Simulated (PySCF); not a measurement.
Gas-phase reaction: GeH2Cl2 + CCl2 + GeCl4 ⇌ 2 GeCl3 + CH2Cl2

Method: PySCF energies (xtb for GFN2) plus ideal-gas RRHO corrections (1 bar). † marks an energy on the PBE0/def2-TZVP geometry and frequencies; other levels use their own. MP2 freezes the core. 6-31G* has spherical d functions here. Open shells (unrestricted): GeCl3 (multiplicity 2); the rest are closed-shell singlets. GFN2 has no spin-polarisation term. B3LYP is the form with VWN-RPA correlation. Ge: all electrons, no relativistic terms. GeCl3: computed as isolated molecules; such fragments, hydroxides, amides, oligomers or adducts are transient or little studied in the gas. MP2 isn't extrapolated to the basis-set limit; its ΔH°(298 K) is -94.6 kJ in def2-SVP and -88.8 kJ in def2-TZVPP. The harmonic model lacks anharmonicity and excited electronic states, which grow with temperature; levels with a mode under 35 cm⁻¹ are left out.

ΔH° and ΔS° at 298 K: B3LYP/6-31G* -151 kJ, 30 J/K; BLYP/def2-TZVP† -126 kJ, 28 J/K; GFN2-xTB -171 kJ, 35 J/K; MP2/def2-SVP† -95 kJ, 28 J/K; PBE/def2-TZVP† -123 kJ, 28 J/K; PBE0/def2-QZVP† -124 kJ, 28 J/K.

Problem. With the heat capacities included, give log10 K (1 bar) at 500, 800, 1400, 1600, 2500 K from B3LYP/6-31G*, BLYP/def2-TZVP†, GFN2-xTB, MP2/def2-SVP†, PBE/def2-TZVP†, PBE0/def2-QZVP†.

Solution. 
| T (K) | B3LYP/6-31G* | BLYP/def2-TZVP† | GFN2-xTB | MP2/def2-SVP† | PBE/def2-TZVP† | PBE0/def2-QZVP† |
|---|---|---|---|---|---|---|
| 500 | 17.2 | 14.6 | 19.7 | 11.3 | 14.2 | 14.3 |
| 800 | 11.2 | 9.5 | 12.8 | 7.4 | 9.3 | 9.4 |
| 1400 | 6.8 | 5.8 | 7.8 | 4.6 | 5.7 | 5.7 |
| 1600 | 6.0 | 5.1 | 7.0 | 4.1 | 5.0 | 5.1 |
| 2500 | 4.1 | 3.5 | 4.8 | 2.9 | 3.4 | 3.5 |
